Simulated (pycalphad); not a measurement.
All values are pycalphad results on the COST 507 light-alloy database (1999) (1 atm), not direct measurements. The database dates from 1999; later assessments differ in places, in temperatures and in the compounds included. Not assessed as a whole: an extrapolation from subsystems, which can miss ternary compounds. Amounts are mole fractions of atoms. Diffusion is slow at the low end, where real alloys seldom reach equilibrium.

Question: Give the equilibrium state of Al-2.71Cu-0.92Mg-0.91Fe (at.%) at 350 K.

Answer: fcc, fraction 0.871, with <0.01 Cu, 0.02 Mg, <0.01 Fe at.%; ALCU_THETA, fraction 0.054, with 33.3 Cu, no Mg, no Fe at.%; AL13FE4, fraction 0.039, with no Cu, no Mg, 23.5 Fe at.%; SPHASE, fraction 0.036, with 25.0 Cu, 25.0 Mg, no Fe at.%.

Question: Give the equilibrium state of Al-2.71Cu-0.92Mg-0.91Fe (at.%) at 950 K.

Answer: liquid, fraction 0.993, with 2.7 Cu, 0.93 Mg, 0.74 Fe at.%; AL13FE4, fraction 0.007, with no Cu, no Mg, 23.8 Fe at.%.

Database names, with the compositions (at.%) that they take in these runs: AL13FE4: Al 76 Fe 24; ALCU_THETA: Al 67 Cu 32; SPHASE: Al 50 Cu 25 Mg 25. An entry "none" or "no" means that the model of the phase leaves that element out.
